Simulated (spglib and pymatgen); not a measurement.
SrMgH$_{4}$: a form to analyse

Given:

```yaml
crystal:
  lattice:
    - [1.97897, -6.73781, 0.00000]
    - [1.97897, 6.73781, 0.00000]
    - [0.00000, 0.00000, 5.57623]
  atoms:
    - { symbol: Sr, position: [0.15106, 0.84894, 0.24536] }
    - { symbol: Sr, position: [0.84894, 0.15106, 0.74536] }
    - { symbol: Mg, position: [0.41502, 0.58498, 0.29142] }
    - { symbol: Mg, position: [0.58498, 0.41502, 0.79142] }
    - { symbol: H, position: [0.33397, 0.66603, 0.01466] }
    - { symbol: H, position: [0.66603, 0.33397, 0.51466] }
    - { symbol: H, position: [0.29950, 0.70050, 0.49167] }
    - { symbol: H, position: [0.70050, 0.29950, 0.99167] }
    - { symbol: H, position: [0.07402, 0.92598, 0.82240] }
    - { symbol: H, position: [0.92598, 0.07402, 0.32240] }
    - { symbol: H, position: [0.53860, 0.46140, 0.13349] }
    - { symbol: H, position: [0.46140, 0.53860, 0.63349] }
```

**Question.** Find the space group, the conventional cell and the occupied Wyckoff positions.

**Answer.** Orthorhombic, point group mm2, Pearson symbol oS24; the primitive cell holds 12 atoms. Sites, in one of the equivalent choices of origin:

Space group Cmc2₁ (No. 36); a = 3.9579 Å, b = 13.4756 Å, c = 5.5762 Å, α = 90.00°, β = 90.00°, γ = 90.00°

```csv
atom,site,symmetry,x,y,z
Sr,4a,m..,0.0000,0.1511,0.7454
Mg,4a,m..,0.0000,0.5850,0.2914
H,4a,m..,0.0000,0.6660,0.0147
H,4a,m..,0.0000,0.7005,0.4917
H,4a,m..,0.0000,0.0740,0.3224
H,4a,m..,0.0000,0.4614,0.1335
```

Structure: Materials Project mp-643009, relaxed with DFT. Analysis: spglib and pymatgen, 0.01 Å.
